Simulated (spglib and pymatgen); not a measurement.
# CeAl2BRu2 in P4/mmm

Space group P4/mmm (No. 123); a = 4.207 Å, b = 4.207 Å, c = 5.575 Å, α = 90.00°, β = 90.00°, γ = 90.00°

```
atom  site  symmetry       x       y       z
----  ----  --------  ------  ------  ------
Ce      1b     4/mmm  0.0000  0.0000  0.5000
Al      2h       4mm  0.5000  0.5000  0.2595
B       1a     4/mmm  0.0000  0.0000  0.0000
Ru      2f      mmm.  0.0000  0.5000  0.0000
```

The cell is strained by +3 % along [111]; perpendicular directions and fractional coordinates are kept.

Which space group has the crystal after this change?

Monoclinic, point group 2/m (order 4, from 16), Pearson symbol mS12. (No energy is implied.) Sites in one of the equivalent settings:

Space group C2/m (No. 12); a = 6.046 Å, b = 5.950 Å, c = 5.654 Å, α = 90.00°, β = 91.69°, γ = 90.00°

```csv
atom,site,symmetry,x,y,z
Ce,2c,2/m,0.5000,0.5000,0.5000
Al,4i,m,0.0000,0.5000,0.2595
B,2a,2/m,0.0000,0.0000,0.0000
Ru,4e,-1,0.2500,0.2500,0.0000
```

Coordinates from mp-1071272 of the Materials Project (computed, not measured). Analysis: spglib and pymatgen, 0.01 Å.
